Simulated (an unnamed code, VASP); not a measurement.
## MnO (Manganosite) in two plane-wave programs

One calculation is typed for both programs; each brings its own data sets and cutoff. How far apart do they land? The cell is taken from a series of VASP runs on this material, whose earlier steps may have relaxed, scaled or displaced it; both programs get it as it stands.

Main program and level: unnamed code; plane waves, with VASP 6.6.1 beside it; zone-centre phonons at LDA, DFT+U and zone-centre phonons at PBEsol, DFT+U.

## 1. The structure

The structure is cubic, space group Fm-3m (No. 225). Conventional cell: a = 4.400 Å, b = 4.400 Å, c = 4.400 Å, α = 90.00°, β = 90.00°, γ = 90.00°. Mn has 6 O at 2.20 Å nearest. Nearest to O lie 6 Mn at 2.20 Å. Farther neighbours and most contacts between anions are not listed.

## 2. The unnamed code: zone-centre phonons, LDA, DFT+U

The unnamed code runs on its default PAW (the set named soft_2) files.

Second derivatives magnify differences that forces hide, and they need a tight electronic threshold.

input.yaml reads:

```yaml
crystal:
  lattice:
    - [0.0, 2.2000245668, 2.2000245668]
    - [2.2000245668, 0.0, 2.2000245668]
    - [2.2000245668, 2.2000245668, 0.0]
  atoms:
    - { symbol: Mn, position: [0.0, 0.0, 0.0], spin: 4.0 }
    - { symbol: O, position: [0.5, 0.5, 0.5] }
hamiltonian:
  xc: lda
  pseudopotentials: { kind: paw }
  hubbard: { sites: [{ species: Mn, l: d, u_eff: 3.9 }] }
magnetization:
  spin_polarized: true
kpoints:
  mp_grid: { grid: [12, 12, 12] }
scf:
  occupations: { method: gaussian, width: 0.03 }
phonons:
  method: dfpt
  qpoints: [[0, 0, 0]]
```

Launch:

```bash
$ dft run input.yaml --threads 4 --pin off --max-ram 9216MiB --backend cpu --events-out ev --progress --plain --runs-dir out
```

Numbers of over 12 decimals in the logs are rounded to 6 here.

The log of the run:

```text
Mn: projections on atomic orbitals take those of the free atom [Ne] 3s2 3p6 3d5 4s2, of charge +0.00 (hamiltonian.pseudopotentials.projection_atoms); the dataset's partial waves leave at most 9.0e-7 of an orbital's norm unspanned inside its sphere
O: projections on atomic orbitals take those of the free atom [He] 2s2 2p4, of charge +0.00 (hamiltonian.pseudopotentials.projection_atoms); the dataset's partial waves leave at most 1.9e-8 of an orbital's norm unspanned inside its sphere
Engine: dft, aarch64-unknown-linux-gnu
Pseudopotentials: kind: paw
Pseudopotential: Mn, paw, valence charge 15, recommended cutoff 420 eV (normal), Mn.paw
Pseudopotential: O, paw, valence charge 6, recommended cutoff 420 eV (normal), O.paw
Functional definition: SPW92
  exchange = slater_x
  correlation = pw_c
Crystal: 2 atoms, lattice volume = 21.297 Å³
Basis set: ecut = 420 eV, 411 PW (Γ), exchange–correlation on 48×48×48 points (8 copies of the dense FFT grid, shifted against one another)
Bands: 17, of which v1, the nominal top of the filled ones, is band 11 counted from 1 (10 counted from 0)
Symmetry: 48 space group operations
Space group: Fm-3m (ITA 225), of the structure as read, at distance tolerance 2.8e-5 Å
Magnetic group: BNS 225.116 (UNI 1618), of the structure as read, at distance tolerance 2.8e-5 Å
k-points: 72 of 1728
Non-local potential: Mn, projectors of the file, l = 0: 3, l = 1: 2, l = 2: 3, l = 3: 1
Non-local potential: O, projectors of the file, l = 0: 2, l = 1: 2, l = 2: 1
PAW form: soft (Blöchl's): semilocal exchange-correlation on the pseudo side does not see the compensation charge
PAW frozen core: Mn, regenerated for the run's functional, and the local potential with it (the file was generated under x = pbe(κ = 0.804, μ = 0.219515), c = pbe(β = 0.066725))
PAW frozen core: O, regenerated for the run's functional, and the local potential with it (the file was generated under x = pbe(κ = 0.804, μ = 0.219515), c = pbe(β = 0.066725))
PAW one-centre angular grid: Mn, 590 points (default); XC on 64 Gauss nodes
PAW one-centre angular grid: O, 110 points (default); XC on 64 Gauss nodes
Initial density: superposition of atomic densities (chi_scale 0.1, normalization cell, long waves kept (reshape's long-wave potential 0.00 eV rms))
Starting moments: Σ|m| = 4 μB on 1 of 2 sites
Initial wavefunctions: pseudopotential atomic-orbital guess
Functional: x = slater, c = lda
SCF 1 converged in 11 iterations: F = -4395.153492 eV  dr2 = 3.13e-9
  greatest PAW one-centre occupation: 1.005 electrons in one spin orbital (limit 2), on the Mn atom at site 0 (counted from 0), in its partial waves of l = 1
a single point of the input's cell can leave the moments in the input for a lower state (scf.lower_state_search): this run first made a single point of its cell. This run's own SCFs start from the density of the state that the single point found, with the moments in the input. The single point stayed on the moments in the input.
k-points: 163 of 1728 (irreducible under 8 space group operations, time reversal used)
Initial density: read from a saved state, or passed on in memory by an earlier SCF of this step, an earlier step, the calling program or the single point that the run made first
Stability of the state it starts from, as read at its close in the collinear treatment: not read negative (Ritz values of 1 − χ₀K, real part plus size of imaginary part, from 0.77 to 0.98, by its mixing steps under the symmetry group of the SCF that read it); its run was given moments
Starting moments: Σ|m| = 4 μB on 1 of 2 sites; this step starts from the density that it was given
iter 1 solved again at ethr=1.46e-9 eV; its pass at ethr=3.10e-3 eV (dr2=3.07e-7 eV) is discarded
SCF iter   1: F=—  HF=-4395.153492 eV  |F-HF|=—  |Δ(HF+E_count)|=         —  Δρ=5.48e-6 (↑5.48e-6 ↓4.19e-6)  dr2=3.12e-9  dr2_m=3.51e-9  M=5.000 μB ∫|m|=5.000 μB  β_m=0.30  ethr=1.46e-9  ⟨swp⟩=3.0  Hψ=39695  notcnv=0
preconditioner: auto → none  [insulator: Δε(μ)=0.192 eV  Ē_g=14.447 eV  σ=0.030 eV  W_gap=1.00  n_scr=8 (ndim 8)  ℏωp=29.0 eV  f_vac=0.000  D(μ)=0.00/eV (n_scr^D=0)  ε∞_Penn≈5.0]
SCF iter   2: F=—  HF=-4395.153492 eV  |F-HF|=—  |Δ(HF+E_count)|=  7.42e-10  Δρ=3.36e-6 (↑3.36e-6 ↓2.49e-6)  dr2=1.49e-10  dr2_m=1.65e-9  M=5.000 μB ∫|m|=5.000 μB  β_m=0.40  ethr=1.49e-11  ⟨swp⟩=2.4  Hψ=8222  notcnv=0
SCF iter   3: F=—  HF=-4395.153492 eV  |F-HF|=—  |Δ(HF+E_count)|=  4.67e-10  Δρ=2.20e-6 (↑1.41e-6 ↓2.20e-6)  dr2=1.71e-10  dr2_m=6.17e-10  M=5.000 μB ∫|m|=5.000 μB  β_m=0.48  ethr=1.00e-12  ⟨swp⟩=5.2  Hψ=19872  notcnv=0
SCF iter   4: F=—  HF=-4395.153492 eV  |F-HF|=—  |Δ(HF+E_count)|=  2.32e-10  Δρ=8.72e-7 (↑8.72e-7 ↓3.58e-7)  dr2=4.33e-11  dr2_m=7.35e-11  M=5.000 μB ∫|m|=5.000 μB  β_m=0.50  ethr=1.00e-12  ⟨swp⟩=1.5  Hψ=7054  notcnv=0
SCF iter   5: F=-4395.153492 eV  HF=-4395.153492 eV  |F-HF|=9.09e-13  |Δ(HF+E_count)|=  2.73e-11  Δρ=1.01e-7 (↑1.01e-7 ↓1.00e-7)  dr2=2.07e-13  dr2_m=1.89e-12  M=5.000 μB ∫|m|=5.000 μB  ethr=1.00e-12  ⟨swp⟩=3.0  Hψ=19590  notcnv=0
SCF 2 converged in 5 iterations: F = -4395.153492 eV  dr2 = 2.07e-13
NSCF: frozen V_eff on 72 k-points
NSCF: frozen V_eff on 72 k-points
DFPT response loops at q = (0, 0, 0) (fractional): preconditioner auto → none (the input reference at scf.mixing.eps_inf says where Resta's filter doesn't serve); β = 0.30; Anderson in place of MSR1
SCF converged after 5 iterations
Magnetization: 5.0000 μB (13.0000 up, 8.0000 down)
Absolute magnetization: 5.0000 μB (∫|ρ↑−ρ↓|, with the PAW one-centre terms)
Spin contamination: 0.0034 ħ² per cell (⟨S²⟩ above its minimum at these occupations)
Per-site moments (μB) at R_I (Å): [(4.226274, 0.907510133805), (0.212573, 0.907510133805)]
Free energy (F): -4395.153492 eV
Harris-Foulkes:  -4395.153492 eV  (|F-HF|=9.09e-13)
Internal energy: -4395.153492 eV  (E = F + TS)
E sigma→0 (E₀):  -4395.153492 eV
Fermi energy:    13.185142 eV
--- Per-component energies (eV) ---
  E_band       = -249.671052
  E_kinetic    = 473.498539
  E_local      = -2198.596181  (includes V_loc(G=0)·N_el)
  E_nonlocal   = 309.202851
  E_hartree    = 878.155125
  E_xc         = -182.471085
  E_vxc        = -234.750835  (∫ρ·V_xc dr)
  E_hubbard    = 0.565601  (on-site DFT+U / exact-exchange correction)
  E_vhub       = -9.163584  (the Hubbard potential's part of the band-sum identity)
  E_paw        = -1396.944461  (= ΣΔE_a)
  E_vpaw       = -346.174564  (= ΣTr[D̂ρ^β])
  E_aug_tail   = 0.002464  (compensation charges beyond the density's cutoff)
  E_ewald      = -2279.047219
  E_core_change = 0.480875  (= ΣΔE_core)
  E_smearing   = -0.000000  (= −TS)
  E_closure    = 0.000000  (closes the sum)
  Σ components = -4395.153492   (vs F -4395.153492, Δ=0.00e0)
--- Band table (eV; the first three rows and the last of 326) ---
  k-point 0 ↑: bands = [... 7 lower, 8.2733, 8.8413, 8.8413, 9.9957, 9.9957, 9.9957, 13.2764, 27.4581, ... 2 higher]
  k-point 1 ↑: bands = [... 7 lower, 8.2123, 8.5478, 8.5478, 9.7395, 10.4440, 10.4440, 13.8010, 26.6613, ... 2 higher]
  k-point 2 ↑: bands = [... 7 lower, 7.6893, 8.5806, 8.5806, 9.5461, 11.1967, 11.1967, 14.8692, 25.0892, ... 2 higher]
  k-point 162 ↓: bands = [... 7 lower, 8.5526, 16.2949, 16.2949, 17.1447, 17.6312, 17.7969, 22.4459, 23.4322, ... 2 higher]
Occupation matrices written to <dir>
--- Phonons (Γ-DFPT): 2 representative perturbations + reference (Σ response iterations 12) ---
  ASR residual: 1.264e-5 → 0.000e0 eV/Å²; symmetrization residual: 5.730e-11 eV/Å²
  ASR residual per site (eV/Å²): 1.26e-5 8.20e-6
  Γ frequencies (cm⁻¹): 0.00 0.00 0.00 271.91 271.91 271.91
  non-analytic LO–TO correction: not included (Born effective charges unavailable; polar crystals: no LO–TO splitting at Γ)
--- Phonons (arbitrary-q DFPT): 1 explicit q-point ---
  q = [0, 0, 0] (of the zone-centre solve; hermiticity 3.40e-11, symmetrization 5.66e-12): -0.00 0.00 0.00 271.91 271.91 271.91
  sum rule: each row above includes the acoustic sum rule's correction from the zone centre's row sums; it moved no ω² by more than (0.37 cm⁻¹)²
```

Wall time 15 s (4 threads of Arm Neoverse N1, shared host); peak memory 0.67 GiB.

In the SCF lines HF is the Harris–Foulkes energy and dr2 the Hartree energy of the density residual, in eV; the loop may stop once dr2 is under the threshold and the program's other checks hold. Hψ counts applications of the Hamiltonian.

[end of part 1 of 3]

[Lines on the potential files, build, host, timing and source positions are cut from VASP's logs without a mark.]

[Logs are printed without paths, hosts, clocks, repeated set-up lines and the standing remarks that a program may print on its own settings, such as how far it seeks lower states.]

[Hosts, paths, dates, database ids (printed as entryN), source tags and the programs' standing remarks are cut or masked in the printed files.]
